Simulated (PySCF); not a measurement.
Gas-phase reaction: 3 vinylsilane ⇌ 3 SiH + 2 C₃H₇ (n-propyl) + H

Method: PySCF energies plus ideal-gas RRHO corrections (1 bar). † marks an energy on the PBE0/def2-TZVP geometry and frequencies; other levels use their own. MP2 freezes the core. Open shells (unrestricted): SiH (multiplicity 2), C₃H₇ (n-propyl) (multiplicity 2), H (multiplicity 2); the rest are closed-shell singlets. Spin-orbit splitting is ignored; it lowers the true energy and changes the entropy of SiH. MP2 isn't extrapolated to the basis-set limit.

PBE0/def2-SVP† gives ΔH°(298 K) = 1164 kJ.

**Question.** What do PBE/def2-SVP, MP2/def2-TZVPP†, MP2/def2-SVP† give?

**Answer.** PBE/def2-SVP: 1190 kJ; MP2/def2-TZVPP†: 1273 kJ; MP2/def2-SVP†: 1188 kJ. For scale, ΔH°(298 K) is 1164 kJ at this level, 1250 kJ at ωB97M-V/def2-TZVP†, and runs from 893 to 1379 kJ over the 19 levels computed.
